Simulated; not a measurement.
Worked example: self-consistent single point of a (110) slab of AlSb (cut from a parent of space group no. 216; 8 atoms in the cell) in the unnamed code.

Computed with PBE, PAW files (plane waves; the unnamed code).

```xyz
8
Lattice="6.1216 0.0000 0.0000 0.0000 4.3286 0.0000 0.0000 0.0000 20.4929" Properties=species:S:1:pos:R:3 pbc="T T T"
Al     0.0000     1.0822     9.1643
Al     3.0608     3.2465     7.0000
Al     0.0000     1.0822    13.4929
Al     3.0608     3.2465    11.3286
Sb     1.5304     1.0822     7.0000
Sb     4.5912     3.2465     9.1643
Sb     1.5304     1.0822    11.3286
Sb     4.5912     3.2465    13.4929
```

Reference input (self-consistent single point, DFT, PBE, plane waves, PAW files): basis.ecutwfc = 420 eV; kpoints.mp_grid.grid = 4 5 1; hamiltonian.xc = pbe; hamiltonian.pseudopotentials = {kind: paw} (the program's default PAW files); scf.occupations.method = fermi_dirac; scf.occupations.width = 0.01 eV. This run's input differs from it in these lines:

Input for the unnamed code:
```diff
@@ -18,3 +18,3 @@
   mp_grid:
-    grid: [4, 5, 1]
+    grid: [9, 12, 1]
 hamiltonian:
```

The program printed (abridged):

```
SCF iter   1: F=—  HF=-28087.567051 eV  |F-HF|=—  |Δ(HF+E_count)|=         —  Δρ=1.94e-2  dr2=4.31e0  ethr=3.10e-3  ⟨swp⟩=8.4  Hψ=7027  notcnv=0
all-band conjugate gradients solve this SCF's bands
preconditioner: auto → Resta (q_TF=auto, 1.948 Å⁻¹)
SCF iter   2: F=—  HF=-28086.743007 eV  |F-HF|=—  |Δ(HF+E_count)|=   8.24e-1  Δρ=9.72e-3  dr2=7.25e-1  ethr=3.10e-3  ⟨swp⟩=3.0  Hψ=2428  notcnv=0  defer=79
   [... lines left out ...]
SCF iter   6: F=—  HF=-28086.610238 eV  |F-HF|=—  |Δ(HF+E_count)|=   8.26e-4  Δρ=1.01e-4  dr2=9.51e-5  ethr=1.25e-6  ⟨swp⟩=2.0  Hψ=2207  notcnv=0  defer=78
SCF iter   7: F=—  HF=-28086.610356 eV  |F-HF|=—  |Δ(HF+E_count)|=   1.18e-4  Δρ=2.65e-5  dr2=6.21e-6  ethr=1.32e-7  ⟨swp⟩=2.0  Hψ=2068  notcnv=0  defer=78
SCF iter   8: F=—  HF=-28086.610359 eV  |F-HF|=—  |Δ(HF+E_count)|=   2.80e-6  Δρ=7.11e-6  dr2=4.06e-7  ethr=8.63e-9  ⟨swp⟩=3.2  Hψ=2682  notcnv=0  defer=78
SCF iter   9: F=-28086.610359 eV  HF=-28086.610359 eV  |F-HF|=7.91e-9  |Δ(HF+E_count)|=   3.12e-7  Δρ=1.68e-6  dr2=2.69e-8  ethr=1.39e-10  ⟨swp⟩=15.7  Hψ=8018  notcnv=0
SCF 1 converged in 9 iterations: F = -28086.610359 eV  dr2 = 2.69e-8
Free energy (F): -28086.610359 eV
Internal energy: -28086.610359 eV  (E = F + TS)
E sigma→0 (E₀):  -28086.610359 eV
Fermi energy:    0.312794 eV
--- Forces (eV/Å), atoms counted from 1 ---
  atom   1  Al     0.08818408     0.00000000    -0.02277749
  atom   2  Al    -0.56965845     0.00000000     0.86971868
  atom   3  Al    -0.56965845     0.00000000    -0.86971868
  atom   4  Al     0.08818408     0.00000000     0.02277749
  atom   5  Sb     0.02688421    -0.00000000    -1.10097749
  atom   6  Sb     0.45458618    -0.00000000    -0.49680967
  atom   7  Sb     0.45458618    -0.00000000     0.49680967
  atom   8  Sb     0.02688421    -0.00000000     1.10097749
--- Stress (GPa, compression-positive) ---
        0.451450      -0.000000       0.000000
       -0.000000       0.570123       0.000000
        0.000000       0.000000       0.774753
  P = ⅓ Tr σ = 0.5988 GPa (5.988 kbar)
  The stress holds the Pulay correction. Without it, at fixed plane waves, as pw.x and ABINIT print it: P = 0.5921 GPa
```

The run converged in 9 iterations. Against the reference run the free energy falls by 4.2 meV/atom, the largest force goes from 1.091 to 1.101 eV/Å and the gap on the mesh hardly changes (0.566 to 0.572 eV).

The starting cell has typed, rounded lattice constants, without a prior relaxation at this level. The slab is cut from that crystal, and its faces are unrelaxed. Its lattice was rescaled by up to half a per cent. Spin-orbit coupling is off. Forces in this geometry exceed 1 eV/Å.

Cost on one core of a shared machine: roughly 50 s.
